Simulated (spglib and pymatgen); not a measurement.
```cif
data_F12Li4Mn2
_chemical_formula_sum 'Li4 Mn2 F12'
_space_group_name_H-M_alt 'P42/mnm'
_space_group_IT_number 136
_space_group_name_Hall '-P 4n 2n'
_cell_length_a 4.53687
_cell_length_b 4.53687
_cell_length_c 8.70344
_cell_angle_alpha 90.000
_cell_angle_beta 90.000
_cell_angle_gamma 90.000
loop_
_atom_site_label
_atom_site_type_symbol
_atom_site_symmetry_multiplicity
_atom_site_Wyckoff_symbol
_atom_site_fract_x
_atom_site_fract_y
_atom_site_fract_z
_atom_site_occupancy
Li1 Li 4 e 0.00000 0.00000 0.33762 1
Mn1 Mn 2 a 0.00000 0.00000 0.00000 1
F1 F 8 j 0.30811 0.30811 0.34687 1
F2 F 4 f 0.28293 0.28293 0.00000 1
```

Question: Treat the ions as point charges Li +1, Mn +4, F -1: what are the Madelung potentials and the lattice sum per formula unit?

Answer: Ewald energy -135.29 eV per Li2MnF6 (-13053 kJ/mol). Potentials: Li (4e) -14.42 V, Mn (2a) -39.32 V, F (8j) 13.99 V, F (4f) 14.25 V (zero of potential: the cell average). This is the point-charge term alone, without repulsion, polarisation or covalency.

The structure is the DFT-relaxed one (GGA, GGA+U or r2SCAN) of Materials Project entry mp-754966. Analysis: spglib and pymatgen, 0.01 Å.
